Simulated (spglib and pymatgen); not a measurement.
A powder of LuF3 is trigonal.

Simulated powder pattern, Mo Kα, λ = 0.71073 Å (kinematic, ideal powder, no thermal factors, no anomalous dispersion; the 18 strongest lines at most, above 1 %, up to 2θ = 45°):

```tsv
2θ (°)	I/Imax (%)
9.69	66
12.35	100
15.72	73
19.45	14
21.47	43
23.10	49
23.60	43
24.84	17
26.72	19
29.13	26
31.74	19
31.96	15
33.06	14
34.53	18
38.64	19
38.96	8.9
41.53	8.6
44.79	9.7
```

Question: What lattice and cell parameters give these lines?

Answer: Centring P, a = 3.8159 Å, b = 3.8159 Å, c = 4.2072 Å, α = 90.00°, β = 90.00°, γ = 120.00°. Lines: 9.69° (0001), 12.35° (1 0 -1 0), 15.72° (0 1 -1 1)+(1 0 -1 1), 19.45° (0002), 21.47° (1 1 -2 0), 23.10° (0 1 -1 2)+(1 0 -1 2), 23.60° (1 1 -2 1), 24.84° (2 0 -2 0), 26.72° (2 0 -2 1)+(0 2 -2 1), 29.13° (1 1 -2 2), 31.74° (2 0 -2 2)+(0 2 -2 2), 31.96° (0 1 -1 3)+(1 0 -1 3), 33.06° (2 1 -3 0), 34.53° (1 2 -3 1)+(2 1 -3 1), 38.64° (1 2 -3 2)+(2 1 -3 2), 38.96° (3 0 -3 1)+(0 3 -3 1), 41.53° (0 1 -1 4)+(1 0 -1 4), 44.79° (1 2 -3 3)+(2 1 -3 3). The structure behind the pattern has space group P-3m1 (No. 164); the lines alone need not fix it.

The structure is the DFT-relaxed one (GGA, GGA+U or r2SCAN) of Materials Project entry mp-1207204. Worked out with spglib and pymatgen to 0.01 Å.
